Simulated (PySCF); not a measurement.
Mg₄, SMILES [Mg]12[Mg]3[Mg]1[Mg]23 (connectivity only; charge and spin as stated), neutral, multiplicity 1. Atoms are numbered in the order given.

```xyz
4

Mg     1.0901     1.0901     1.0901
Mg    -1.0901     1.0901    -1.0901
Mg    -1.0901    -1.0901     1.0901
Mg     1.0901    -1.0901    -1.0901
```

Geometry optimised at PBE0-D3(BJ)/def2-TZVP.

Level of theory: HF/def2-TZVPD (PySCF).

Symmetry labels are those of the subgroup D2 that the program uses (full group Td).

Computed valence orbital energies around the gap with their symmetry:
```json
[
 {"orbital": "HOMO−7", "symmetry": "B3", "energy (eV)": "-62.11"},
 {"orbital": "HOMO−6", "symmetry": "B1", "energy (eV)": "-62.11"},
 {"orbital": "HOMO−5", "symmetry": "B2", "energy (eV)": "-62.11"},
 {"orbital": "HOMO−4", "symmetry": "B3", "energy (eV)": "-62.11"},
 {"orbital": "HOMO−3", "symmetry": "A", "energy (eV)": "-10.88"},
 {"orbital": "HOMO−2", "symmetry": "B1", "energy (eV)": "-6.12"},
 {"orbital": "HOMO−1", "symmetry": "B2", "energy (eV)": "-6.12"},
 {"orbital": "HOMO", "symmetry": "B3", "energy (eV)": "-6.12"},
 {"orbital": "LUMO", "symmetry": "A", "energy (eV)": "0.01"},
 {"orbital": "LUMO+1", "symmetry": "B1", "energy (eV)": "0.59"},
 {"orbital": "LUMO+2", "symmetry": "B2", "energy (eV)": "0.59"},
 {"orbital": "LUMO+3", "symmetry": "B3", "energy (eV)": "0.59"}
]
```
